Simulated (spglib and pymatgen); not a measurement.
## Rb₂TmAgCl₆ structure problem

```
CELL_PARAMETERS angstrom
      0.00000     5.34804     5.34804
      5.34804     0.00000     5.34804
      5.34804     5.34804     0.00000
ATOMIC_POSITIONS crystal
  Rb 0.75000 0.75000 0.75000
  Rb 0.25000 0.25000 0.25000
  Tm 0.00000 0.00000 0.00000
  Ag 0.50000 0.50000 0.50000
  Cl 0.75714 0.24286 0.24286
  Cl 0.24286 0.75714 0.75714
  Cl 0.24286 0.75714 0.24286
  Cl 0.75714 0.24286 0.75714
  Cl 0.24286 0.24286 0.75714
  Cl 0.75714 0.75714 0.24286
```

### Question
Give it as an XYZ file.

### Answer

```xyz
10
Lattice="0.0000 5.3480 5.3480 5.3480 0.0000 5.3480 5.3480 5.3480 0.0000" Properties=species:S:1:pos:R:3 pbc="T T T"
Rb     8.0221     8.0221     8.0221
Rb     2.6740     2.6740     2.6740
Tm     0.0000     0.0000     0.0000
Ag     5.3480     5.3480     5.3480
Cl     2.5977     5.3480     5.3480
Cl     8.0984     5.3480     5.3480
Cl     5.3480     2.5977     5.3480
Cl     5.3480     8.0984     5.3480
Cl     5.3480     5.3480     2.5977
Cl     5.3480     5.3480     8.0984
```

Coordinates from mp-1111628 of the Materials Project (computed, not measured). Worked out with spglib and pymatgen to 0.01 Å.
